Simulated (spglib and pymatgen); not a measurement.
Space group Pbca (No. 61); a = 5.860 Å, b = 5.936 Å, c = 11.698 Å, α = β = γ = 90.00°

| atom | site | symmetry | x | y | z |
|---|---|---|---|---|---|
| Co | 8c | 1 | 0.4834 | 0.3216 | 0.1411 |
| Sb | 8c | 1 | 0.3694 | 0.1930 | 0.4303 |
| S | 8c | 1 | 0.1270 | 0.4482 | 0.1861 |

Question: Do the factor-group analysis of the Γ-point phonons.

Answer: Point group mmm, 24 atoms in the primitive cell, 72 modes. Γ = 9Ag + 9B1g + 9B2g + 9B3g + 9Au + 9B1u + 9B2u + 9B3u. Acoustic: B1u + B2u + B3u. IR active: 8B1u + 8B2u + 8B3u. Raman active: 9Ag + 9B1g + 9B2g + 9B3g. Silent: 9Au. (Labels as in phonopy's character tables, standard setting.)

Coordinates from mp-1191202 of the Materials Project (computed, not measured). Analysis: spglib and pymatgen, 0.01 Å.
